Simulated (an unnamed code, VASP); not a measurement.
# SnTe2 in two plane-wave programs, part 2 of 2

Aim: how closely do two programs agree when they are given the same cell, functional and k mesh? Of the first pair: The structure shown is the start of the unnamed-code relaxation below; VASP solves that cell, so the two are compared at the walk's first step.

VASP 6.6.1 and the unnamed code.

So far. Step 3 (VASP: single point, PBE, start cell, pair 1): The run ends at a pressure of -0.14 GPa, with forces up to 0.041 eV/Å. Step 6 (VASP: single point, PBE, relaxed atoms in a fixed cell …): The run ends at a pressure of -0.09 GPa, with forces up to 0.0038 eV/Å.

## 7. Comparison

What differs besides the data sets and the points named for the pairs above, as far as they apply: the data sets hold 46 valence electrons in the unnamed code (on its PAW soft_1 files) and 26 in VASP. Total energies have different zeros and are not compared.

The largest component of a force difference here is 4 meV/Å. Where the cell holds vacuum, a pressure given here is an average over it and none of the material.

## 8. The unnamed code: relaxation, PBE

The two programs are compared at the cell with which this relaxation starts, whose forces are those of its first step.

The structure compared here is the start of the unnamed-code relaxation; VASP solves that cell, so the two are compared at the walk's first step.

input.yaml reads:

```yaml
crystal:
  lattice:
    - [3.8021824467, 0.0, 0.0]
    - [-1.9010912234, 3.3586423205, 0.0]
    - [0.0, 0.0, 32.41096548]
  atoms:
    - { symbol: Sn, position: [0.3347811036, 0.6695622071, 0.3085375537] }
    - { symbol: Te, position: [0.6659427815, 0.3318855631, 0.3746343774] }
    - { symbol: Te, position: [0.6659427815, 0.3318855631, 0.2424407299] }
  periodic: [true, true, false]
kpoints:
  mp_grid: { grid: [12, 12, 1] }
hamiltonian:
  xc: pbe
  pseudopotentials: { kind: paw, paw: { folder: soft_1 } }
scf:
  occupations: { method: methfessel_paxton, width: 0.2 }
output:
  forces: true
  stress: true
  eigenvalues: true
relax:
  adjacent_minimum: "off"
  f_tol: 0.001
  max_steps: 60
```

Command:

```bash
dft run input.yaml --threads 4 --pin off --max-ram 16384MiB --backend cpu --events-out ev --progress --plain --runs-dir out
```

Numbers of over 12 decimals in the logs are rounded to 6 here.

The log of the run:

```text
[...]
Crystal: 3 atoms, lattice volume = 413.894 Å³
Basis set: ecut = 420 eV, 8105 PW (Γ), exchange–correlation on 54×54×450 points (8 copies of the dense FFT grid, shifted against one another)
Bands: 28, of which v1, the nominal top of the filled ones, is band 23 counted from 1 (22 counted from 0)
Symmetry: 4 space group operations
[...]
F+E_penalty+E_count = -19984.06638085 eV   max|allowed force component| = 2.869e-4 eV/Å
  cell:  # Å, volume = 413.8936 Å³
    - [3.8021824467, 2.8301504525494105e-11, 0.0]
    - [-1.901091223375, 3.358642, 0.0]
    - [0.0, 0.0, 32.41096548]
  atoms:
    - { symbol: Sn, position: [0.336221, 0.672442, 0.308538] }
    - { symbol: Te, position: [0.665223, 0.330446, 0.374271] }
    - { symbol: Te, position: [0.665223, 0.330446, 0.242804] }
[key lines of the parts left out:]
SCF converged after 3 iterations
Free energy (F): -19984.066381 eV
Fermi energy:    -5.145819 eV
P = ½ c Tr σ = -0.3957 N/m
```

It took 57 s on 4 threads of Arm Neoverse V1, shared host; peak memory 0.93 GiB.

## 9. VASP: single point, PBE, start cell, pair 3

The same cell, functional, mesh and smearing now go to VASP, with its own data sets.

INCAR reads:

```
SYSTEM = SnTe2
PREC = Accurate
ENCUT = 400
EDIFF = 1E-06
NELM = 120
ISMEAR = 1
SIGMA = 0.2
LREAL = .FALSE.
ALGO = Normal
GGA = PE
NBANDS = 19
LORBIT = 11
LWAVE = .FALSE.
LCHARG = .FALSE.
ISIF = 2
LDIPOL = .TRUE.
IDIPOL = 3
DIPOL = 0.5 0.5 0.309
LVHAR = .TRUE.
LASPH = .TRUE.
GGA_COMPAT = .FALSE.
NELMDL = -8
KPAR = 2
```

POSCAR reads:

```
SnTe2
1.0
    3.8021824467      0.0000000000      0.0000000000
   -1.9010912234      3.3586423205      0.0000000000
    0.0000000000      0.0000000000     32.4109654800
Sn Te
1 2
Direct
    0.3347811088      0.6695622175      0.3085375536
    0.6659427968      0.3318855935      0.3746343813
    0.6659427968      0.3318855935      0.2424407260
```

KPOINTS reads:

```
Automatic mesh
0
Gamma
12 12 1
0 0 0
```

PAW data sets: Sn_d and Te (PBE family, release 64).

Command:

```bash
mpirun -np 2 vasp_std
```

The log of the run:

```text
[... set-up lines as in an earlier step ...]
 entering main loop
       N       E                     dE             d eps       ncg     rms          rms(c)
DAV:   1     0.145898907411E+03    0.14590E+03   -0.91133E+03  1978   0.822E+02
DAV:   2     0.342795031437E+01   -0.14247E+03   -0.13955E+03  2205   0.199E+02
DAV:   3    -0.937587293884E+01   -0.12804E+02   -0.12732E+02  2029   0.707E+01
DAV:   4    -0.983756456365E+01   -0.46169E+00   -0.46101E+00  2454   0.155E+01
[...]
DAV:  21    -0.979580551216E+01   -0.48315E-05   -0.82258E-08  1560   0.104E-03    0.104E-03
DAV:  22    -0.979580788411E+01   -0.23720E-05   -0.34692E-08  1466   0.604E-04    0.605E-04
DAV:  23    -0.979580883356E+01   -0.94945E-06   -0.15700E-08  1429   0.390E-04
   1 F= -.97958088E+01 E0= -.97959939E+01  d E =0.555303E-03
```

From OUTCAR (step 9):

```text
  Total       -0.5119365     -0.3707687     -0.1968488      0.0000000      0.0000000      0.0000000
  in kB       -1.9817004     -1.4352415     -0.7619993      0.0000000      0.0000000      0.0000000
  external PRESSURE =      -1.3929804 kB  Pullay stress =       0.0000000 kB

 POSITION                                       TOTAL-FORCE (eV/Angst)
 -----------------------------------------------------------------------------------
      0.00000      2.24882     10.00000        -0.000000      0.027986      0.000000
      1.90109      1.11468     12.14226         0.000000     -0.013993     -0.040770
      1.90109      1.11468      7.85774         0.000000     -0.013993      0.040770
 -----------------------------------------------------------------------------------
    total drift:                               -0.000000      0.000032     -0.000206

  FREE ENERGIE OF THE ION-ELECTRON SYSTEM (eV)
  ---------------------------------------------------
  free  energy   TOTEN  =        -9.7958088336 eV

  energy  without entropy=       -9.7963641362  energy(sigma->0) =       -9.79599393

[... 1 part as in an earlier step ...]

[... 2 further parts left out ...]
[key lines of the parts left out:]
E-fermi :  -2.5968
```

The run ends at a pressure of -0.14 GPa, with forces up to 0.043 eV/Å.

## 10. Differences

What differs besides the data sets and the points named for the pairs above, as far as they apply: the data sets hold 46 valence electrons in the unnamed code (on its PAW soft_1 files) and 26 in VASP. Total energies have different zeros and are not compared.

Forces (eV/Å; atoms numbered as in POSCAR):

```
atom        unnamed x, y, z           VASP x, y, z
 Sn1    0.000, 0.028, 0.000    0.000, 0.028, 0.000
 Te2  0.000, -0.014, -0.045  0.000, -0.014, -0.041
 Te3   0.000, -0.014, 0.045   0.000, -0.014, 0.041
```

The forces differ by 1.9 meV/Å r.m.s., which is 8.7 % of the r.m.s. force of 0.022 eV/Å (both taken over all components). Where the cell holds vacuum, a pressure given here is an average over it and none of the material.

## 11. What came out

* r.m.s. force difference (single point, PBE, start cell, pair 1): 1.9 meV/Å
* r.m.s. force difference (single point, PBE, relaxed atoms in a fixed cell, pair 2): 1.8 meV/Å
* r.m.s. force difference (single point, PBE, start cell, pair 3): 1.9 meV/Å

What this shows: The r.m.s. force difference is 1.9 meV/Å (single point, PBE, start cell, pair 3), within the 12 meV/Å picked in this series as the mark of a large difference. The data sets hold unlike numbers of valence electrons (46 in the unnamed code and 26 in VASP), so part of the differences may come from the potentials. 5 further pairs of this series are not shown here. Such differences can come from data sets, numerical settings and the points named under the comparisons, not from the functional's error against experiment.

[Lines on the potential files, build, host, timing and source positions are cut from VASP's logs without a mark.]

[Logs are printed without paths, hosts, clocks, repeated set-up lines and the standing remarks that a program may print on its own settings, such as how far it seeks lower states.]

[Hosts, paths, dates, database ids (printed as entryN), source tags and the programs' standing remarks are cut or masked in the printed files.]

[VASP runs that did not converge can be left out without a line of their own.]
